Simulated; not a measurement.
Input and output of a relaxation of cell and atoms for CsCaH₃ (Pm-3m, 5 atoms in the cell).

Computed with PBEsol, default PAW files made with PBE (plane waves).

```
CELL_PARAMETERS angstrom
      4.62119     0.00000     0.00000
      0.00000     4.62119     0.00000
      0.00000     0.00000     4.62119
ATOMIC_POSITIONS crystal
  Cs 0.00000 0.00000 0.00000
  Ca 0.50000 0.50000 0.50000
  H  0.50000 0.00000 0.50000
  H  0.00000 0.50000 0.50000
  H  0.50000 0.50000 0.00000
```

Reference input (self-consistent single point, DFT, PBEsol, plane waves, default PAW files made with PBE): basis.ecutwfc = 30.9 Ry; kpoints.mp_grid.grid = 6 6 6; hamiltonian.xc = pbesol; hamiltonian.pseudopotentials = {kind: paw} (the program's default PAW files); scf.occupations.method = fermi_dirac; scf.occupations.width = 0.0007 Ry. This run's input differs from it in these lines:

```diff
@@ -20,2 +20,4 @@
   occupations: { method: fermi_dirac, width: 0.0007 Ry }
+relax:
+  cell: {}
 output:
```

Log, with long lists cut:

```
   [... SCF lines of the steps left out ...]
relax step   1: F+E_penalty+E_count = -7428.51795987 eV  Δ(F+E_penalty+E_count) = +0.000e0 eV  max|allowed force component| = 1.883e-30 eV/Å  Δτ_max = 0.0000 Å  P = -1.208 GPa  Ω = 98.687 Å³  (6 SCF iters, dr2 threshold 1.00e-7 eV, accepted)
relax step   2: F+E_penalty+E_count = -7428.53883356 eV  Δ(F+E_penalty+E_count) = -2.087e-2 eV  max|allowed force component| = 2.693e-29 eV/Å  Δτ_max = 0.0000 Å  P = -0.140 GPa  Ω = 94.174 Å³  energy of the carried Pulay correction = +1.325e-3 eV  [...]
relax step   3: F+E_penalty+E_count = -7428.53923189 eV  Δ(F+E_penalty+E_count) = -3.983e-4 eV  max|allowed force component| = 6.778e-30 eV/Å  Δτ_max = 0.0000 Å  P = +0.010 GPa  Ω = 93.612 Å³  energy of the carried Pulay correction = +1.494e-3 eV  [...]
relax step   4: F+E_penalty+E_count = -7428.53793297 eV  Δ(F+E_penalty+E_count) = +1.299e-3 eV  max|allowed force component| = 4.953e-30 eV/Å  Δτ_max = 0.0000 Å  P = -0.002 GPa  Ω = 93.612 Å³  stress off target by 1.73e-3 GPa  SCF on the basis [...]
basis re-selected at this cell: Δ(F+E_penalty+E_count) = +1.299e-3 eV, ΔP = -0.012 GPa vs the last step
the relaxation is at rest under the 48 symmetry operations that the run kept from its start: a minimum is not shown …
Stability not checked: this state was not tested for a lower state beside it, because too few of the mixer's solves of this state at the end of the SCF gave a …
Free energy (F): -7428.537933 eV
Internal energy: -7428.537933 eV  (E = F + TS)
   [... lines left out ...]
Fermi energy:    4.804303 eV
  cell:  # Å, volume = 93.6124 Å³
   [... lines left out ...]
    - [-1.2839532962581572e-34, -3.209883240645393e-35, 4.540578257349453]
  atoms:
    - { symbol: Cs, position: [-1.215551767204342e-35, 1.0107775012675792e-46, -3.299354796717352e-36] }
    - { symbol: Ca, position: [0.5, 0.5, 0.5] }
    - { symbol: H, position: [0.5, 2.170628155713169e-36, 0.5] }
    - { symbol: H, position: [-1.0419015147452677e-35, 0.5, 0.5] }
    - { symbol: H, position: [0.5, 0.5, 5.383157826230032e-36] }
```

The run converged. 

Summary of the result:
| Property | Result |
|---|---|
| Free energy E − TS (on the zero of these files) | -7428.5379 eV |
| Top of the valence band (on the code's own zero) | 3.36 eV |
| Gap on the k-point mesh | 2.88 eV |
| Pressure | 0.00 GPa |
| Final cell | a = b = c = 4.5406 Å, α = β = γ = 90.00° |
| Final volume per atom | 18.72 Å³ |
| Relaxation steps | 4 |

The starting cell comes from a database of computed structures (which also holds hypothetical and non-ambient phases and stackings), without a prior relaxation at this level. The relaxation keeps the symmetry of its start, so its end need not be a minimum. The program's pressure includes its estimate of the finite-basis (Pulay) stress.

Keys are those of the program.
